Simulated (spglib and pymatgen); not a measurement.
# NdNiRu: a form to analyse

Space group Imma (No. 74); a = 5.039 Å, b = 5.291 Å, c = 7.746 Å, α = 90.00°, β = 90.00°, γ = 90.00°

```
atom  site  symmetry       x       y       z
----  ----  --------  ------  ------  ------
Nd      4e       mm2  0.0000  0.2500  0.1213
Ni      4b     2/m..  0.0000  0.0000  0.5000
Ru      4d     .2/m.  0.2500  0.2500  0.7500
```

Q: Compute the powder pattern for Cu Kα radiation (λ = 1.54184 Å).

A: Simulated powder pattern, Cu Kα, λ = 1.54184 Å (kinematic, ideal powder, no thermal factors, no anomalous dispersion; the 30 strongest lines at most, above 1 %, up to 2θ = 90°):

```csv
2θ (°),d (Å),I/Imax (%),hkl
21.03,4.224,9.7,(101)
33.75,2.656,88,(112)
33.88,2.646,35,(020)
35.63,2.520,10,(200)
38.81,2.320,66,(013)
39.20,2.298,36,(103)
40.22,2.242,76,(121)
41.33,2.185,32,(022)
41.37,2.183,100,(211)
42.82,2.112,34,(202)
60.28,1.535,13,(204)
60.54,1.529,16,(132)
62.46,1.487,13,(015)
62.75,1.481,11,(105)
62.81,1.480,14,(312)
63.92,1.456,15,(033)
65.74,1.420,24,(231)
66.40,1.408,7.2,(303)
67.10,1.395,16,(321)
70.98,1.328,45,(224)
71.29,1.323,11,(040)
75.46,1.260,9.6,(400)
78.60,1.217,7.5,(116)
82.95,1.164,5.8,(035)
83.26,1.160,6.6,(332)
84.51,1.146,7.4,(143)
85.34,1.137,5.2,(420)
86.89,1.121,8.1,(242)
88.26,1.107,12,(413)
89.89,1.091,6.4,(422)
```

The structure is the DFT-relaxed one (GGA, GGA+U or r2SCAN) of Materials Project entry mp-1220082. By spglib and pymatgen, symprec 0.01 Å.
